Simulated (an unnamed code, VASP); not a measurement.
# SnSO in two plane-wave programs

One calculation is typed for both programs; each brings its own data sets and cutoff. How far apart do they land? The cell is invented: As first built, before any earlier steps moved the atoms (in the runner's words): it takes the SnSeS structure with some of its atoms replaced by other elements, volume scaled by an estimate. It may not be a known or stable phase. The cell is taken from a series of VASP runs on this material, whose earlier steps may have relaxed, scaled or displaced it; both programs get it as it stands.

Calculated with the unnamed code; plane waves, with VASP 6.6.1 beside it; band structure at HSE06.

## 1. The starting structure

It takes space group P3m1 (No. 156, trigonal). The conventional cell has a = 3.467 Å, b = 3.467 Å, c = 5.958 Å, α = 90.00°, β = 90.00°, γ = 120.00°. Sn has 3 O at 2.21 Å and 3 S at 2.52 Å nearest. Nearest to S lie 3 Sn at 2.52 Å. Nearest to O lie 3 Sn at 2.21 Å. As first built, before any earlier steps moved the atoms (in the runner's words): sites of the SnSeS structure (space group 156) filled with other elements, volume scaled by an estimate. Farther neighbours and most contacts between anions are not listed.

## 2. VASP: band structure, HSE06

The same path points are solved in both programs, so levels can be compared one by one.

Lines of VASP's logs that name or quote its potential files are left out.

The run reads the wave functions of an earlier VASP run, which isn't shown here.

File INCAR:

```
SYSTEM = SnSO
PREC = Accurate
ENCUT = 520
EDIFF = 1E-06
NELM = 100
ISMEAR = 0
SIGMA = 0.02
LREAL = .FALSE.
ALGO = Normal
LHFCALC = .TRUE.
AEXX = 0.25
GGA = PE
HFSCREEN = 0.2
LASPH = .TRUE.
PRECFOCK = Fast
LORBIT = 11
LWAVE = .FALSE.
LCHARG = .FALSE.
KPAR = 4
```

File POSCAR:

```
SnSO
1.0
    3.4671176086      0.0000000000      0.0000000000
   -1.7335588043      3.0026124474      0.0000000000
    0.0000000000      0.0000000000      5.9579538463
Sn S O
1 1 1
Direct
    0.3333333300      0.6666666700      0.9673317131
    0.6666666700      0.3333333300      0.2244465511
    0.0000000000      0.0000000000      0.8082227358
```

File KPOINTS:

```
Automatic mesh
0
Gamma
5 5 3
0 0 0
```

File KPOINTS_OPT:

```
Line mode
6
Line-mode
Reciprocal
  0.00000000   0.00000000   0.00000000 GAMMA
  0.50000000   0.00000000   0.00000000 M

  0.50000000   0.00000000   0.00000000 M
  0.33333333   0.33333333   0.00000000 K

  0.33333333   0.33333333   0.00000000 K
  0.00000000   0.00000000   0.00000000 GAMMA

  0.00000000   0.00000000   0.00000000 GAMMA
  0.00000000   0.00000000   0.50000000 A

  0.00000000   0.00000000   0.50000000 A
  0.50000000   0.00000000   0.50000000 L

  0.50000000   0.00000000   0.50000000 L
  0.33333333   0.33333333   0.50000000 H

  0.33333333   0.33333333   0.50000000 H
  0.00000000   0.00000000   0.50000000 A

  0.50000000   0.00000000   0.50000000 L
  0.50000000   0.00000000   0.00000000 M

  0.33333333   0.33333333   0.00000000 K
  0.33333333   0.33333333   0.50000000 H
```

PAW data sets: Sn_d, S and O (PBE family, release 64).

Command:

```bash
mpirun -np 4 vasp_std
```

Numbers of over 12 decimals in the logs are rounded to 6 here.

The program printed:

```text
[banner, memory and clock lines left out]
running    4 mpi-ranks, on    1 nodes
 distrk:  each k-point on    1 cores,    4 groups
 distr:  one band on    1 cores,    1 groups

 POSCAR found type information on POSCAR SnS O
 POSCAR found :  3 types and       3 ions
 LDA part: xc-table for (Slater+PW92), standard interpolation
 found WAVECAR, reading the header
 POSCAR, INCAR and KPOINTS ok, starting setup
 FFT: planning ... GRIDC
 FFT: planning ... GRID_SOFT
 FFT: planning ... GRID
 reading WAVECAR
 the WAVECAR file was read successfully
 initial charge from wavefunction
 entering main loop
       N       E                     dE             d eps       ncg     rms          rms(c)
DAV:   1    -0.190770177501E+02   -0.19077E+02   -0.64830E-01   525   0.826E+00    0.140E+00
DAV:   2    -0.190858018604E+02   -0.87841E-02   -0.52702E-02   522   0.208E+00    0.906E-01
DAV:   3    -0.190841886463E+02    0.16132E-02   -0.73625E-03   642   0.833E-01    0.591E-01
DAV:   4    -0.190836338674E+02    0.55478E-03   -0.91297E-04   515   0.291E-01    0.330E-01
DAV:   5    -0.190834512938E+02    0.18257E-03   -0.48935E-04   517   0.198E-01    0.181E-01
DAV:   6    -0.190833986002E+02    0.52694E-04   -0.42874E-05   653   0.733E-02    0.105E-01
DAV:   7    -0.190833819401E+02    0.16660E-04   -0.29116E-05   610   0.485E-02    0.613E-02
DAV:   8    -0.190833785335E+02    0.34066E-05   -0.56716E-06   532   0.230E-02    0.361E-02
DAV:   9    -0.190833775135E+02    0.10200E-05   -0.18476E-06   367   0.143E-02    0.212E-02
DAV:  10    -0.190833774365E+02    0.76972E-07   -0.47999E-07   223   0.855E-03
   1 F= -.19083377E+02 E0= -.19083377E+02  d E =-.354372E-30
 Start KPOINTS_OPT (optional k-point list driver)
k-point batch [1-12\54]
       N       E                     dE             ncg
DAV:   1     0.727683627125E+02   -0.88303E+04      416
DAV:   2    -0.274427762013E+04   -0.28170E+04      456
DAV:   3    -0.310289707947E+04   -0.35862E+03      461
DAV:   4    -0.312225680270E+04   -0.19360E+02      538
DAV:   5    -0.312276492513E+04   -0.50812E+00      614
DAV:   6    -0.312277570298E+04   -0.10778E-01      576
DAV:   7    -0.312277608284E+04   -0.37986E-03      623
DAV:   8    -0.312277608668E+04   -0.38343E-05      461
DAV:   9    -0.312277608680E+04   -0.12670E-06      437
[...]
k-point batch [49-54\54]
       N       E                     dE             ncg
DAV:   1     0.554341138415E+04   -0.60517E+04      205
DAV:   2     0.413771324205E+04   -0.14057E+04      228
DAV:   3     0.397606816519E+04   -0.16165E+03      272
DAV:   4     0.396961843061E+04   -0.64497E+01      256
DAV:   5     0.396948210732E+04   -0.13632E+00      264
DAV:   6     0.396947683956E+04   -0.52678E-02      288
DAV:   7     0.396947654052E+04   -0.29904E-03      312
DAV:   8     0.396947653768E+04   -0.28434E-05      271
DAV:   9     0.396947653763E+04   -0.47658E-07      223
```

OUTCAR, selected parts (step 2):

```text
ion  position               nearest neighbor table
   1  0.333  0.667  0.967-   3 2.21   3 2.21   3 2.21   2 2.52   2 2.52   2 2.52
   2  0.667  0.333  0.224-   1 2.52   1 2.52   1 2.52
   3  0.000  0.000  0.808-   1 2.21   1 2.21   1 2.21

  LATTYP: Found a hexagonal cell.
 ALAT       =     3.4671176086
 C/A-ratio  =     1.7184170019

 Subroutine GETGRP returns: Found  6 space group operations
 (whereof  6 operations were pure point group operations)

The static configuration has the point symmetry C_3v.

 Found     12 irreducible k-points:

   k-points           NKPTS =     12   k-points in BZ     NKDIM =     75   number of bands    NBANDS=     17

   dimension x,y,z NGX =    28 NGY =   28 NGZ =   48
   dimension x,y,z NGXF=    56 NGYF=   56 NGZF=   96

   ENCUT  =  520.0 eV  38.22 Ry    6.18 a.u.   6.45  6.45 11.08*2*pi/ulx,y,z

   NELECT =      26.0000    total number of electrons

 k-points in reciprocal lattice and weights: Automatic mesh
   0.00000000  0.00000000  0.00000000       0.013
   0.20000000 -0.00000000  0.00000000       0.080
   0.40000000 -0.00000000  0.00000000       0.080
   0.20000000  0.20000000  0.00000000       0.080
   0.40000000  0.20000000  0.00000000       0.080
   0.00000000  0.00000000  0.33333333       0.027
   0.20000000 -0.00000000  0.33333333       0.080
   0.00000000  0.20000000  0.33333333       0.080
   0.40000000 -0.00000000  0.33333333       0.080
   0.00000000  0.40000000  0.33333333       0.080
   0.20000000  0.20000000  0.33333333       0.160
   0.40000000  0.20000000  0.33333333       0.160

  exchange ACFDT corr.  =         0.00000000  see jH, gK, PRB 81, 115126

 average (electrostatic) potential at core
       1 -97.2058       2 -83.1897       3 -64.9987

 E-fermi :   3.1713

 k-point     1 :       0.0000    0.0000    0.0000
  band No.  band energies     occupation
    ...
      9       0.0172      2.00000
     10       0.0172      2.00000
     11       1.3400      2.00000
     12       3.0067      2.00000
     13       3.0067      2.00000
     14       4.3953      0.00000
     15       8.7748      0.00000
     16      11.0965      0.00000
     17      11.0965      0.00000

 k-point     2 :       0.2000   -0.0000    0.0000
  band No.  band energies     occupation
    ...
      9      -1.1059      2.00000
     10      -0.3916      2.00000
     11       1.0455      2.00000
     12       1.5566      2.00000
     13       2.6985      2.00000
     14       5.7850      0.00000
     15       8.8010      0.00000
     16      11.2407      0.00000
     17      11.9452      0.00000

 k-point     3 :       0.4000   -0.0000    0.0000
  band No.  band energies     occupation
    ...
      9      -2.1973      2.00000
     10      -1.0084      2.00000
     11      -0.0609      2.00000
     12       1.6134      2.00000
     13       2.3293      2.00000
     14       6.1180      0.00000
     15       8.8035      0.00000
     16      10.7346      0.00000
     17      11.6506      0.00000

  energy-cutoff  :      520.00
  volume of cell :       62.02
      direct lattice vectors                 reciprocal lattice vectors
     3.467117609  0.000000000  0.000000000     0.288424020  0.166521657  0.000000000
    -1.733558804  3.002612447  0.000000000     0.000000000  0.333043314  0.000000000
     0.000000000  0.000000000  5.957953846     0.000000000  0.000000000  0.167842858

 POSITION                                       TOTAL-FORCE (eV/Angst)
 -----------------------------------------------------------------------------------
     -0.00000      2.00174      5.76332         0.000000      0.000000      0.014420
      1.73356      1.00087      1.33724         0.000000     -0.000000     -0.580973
      0.00000      0.00000      4.81535        -0.000000      0.000000      0.566553
 -----------------------------------------------------------------------------------
    total drift:                               -0.000003      0.000016      0.000680

  FREE ENERGIE OF THE ION-ELECTRON SYSTEM (eV)
  ---------------------------------------------------
  free  energy   TOTEN  =       -19.0833774365 eV

  energy  without entropy=      -19.0833774365  energy(sigma->0) =      -19.08337744

 total charge
# of ion       s       p       d       tot
------------------------------------------
    1        0.947   0.985  10.204  12.136
    2        1.358   2.392   0.000   3.750
    3        1.577   3.382   0.000   4.959
--------------------------------------------------
tot          3.882   6.758  10.204  20.845

[... 3 further parts left out ...]
```

The k-mesh is coarse for exact exchange; levels may shift by about 0.1 eV on a finer one.

(Part 1 of 2 ends here.)

[Lines on the potential files, build, host, timing and source positions are cut from VASP's logs without a mark.]

[Logs are printed without paths, hosts, clocks, repeated set-up lines and the standing remarks that a program may print on its own settings, such as how far it seeks lower states.]

[Hosts, paths, dates, database ids (printed as entryN), source tags and the programs' standing remarks are cut or masked in the printed files.]
